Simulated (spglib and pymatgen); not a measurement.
**Cr3GeC in Cmcm**

Space group Cmcm (No. 63); a = 2.868 Å, b = 10.291 Å, c = 7.648 Å, α = β = γ = 90.00°

| atom | site | symmetry | x | y | z |
|---|---|---|---|---|---|
| Cr | 8f | m.. | 0.0000 | 0.1256 | 0.5443 |
| Cr | 4c | m2m | 0.0000 | 0.5309 | 0.2500 |
| Ge | 4c | m2m | 0.0000 | 0.2398 | 0.2500 |
| C | 4b | 2/m.. | 0.0000 | 0.5000 | 0.0000 |

Q: What layers does a cut along (001) meet, and what is the surface unit cell?

A: Surface mesh 2.868 Å × 5.342 Å, angle 105.6°, area 14.76 Å². The stacking repeats (up to a lateral shift) every 7.648 Å. Layers (atoms within 0.1 Å grouped), per mesh:

```
layer  height (Å)  atoms  gap to next (Å)
-----  ----------  -----  ---------------
1            0.00     Cr             0.34
2            0.34      C             0.34
3            0.68     Cr             1.57
4            2.25  Cr Ge             1.57
5            3.82     Cr             0.34
6            4.16      C             0.34
7            4.50     Cr             1.57
8            6.08  Cr Ge             1.57
```

Coordinates from mp-29804 of the Materials Project (computed, not measured). Worked out with spglib and pymatgen to 0.01 Å.
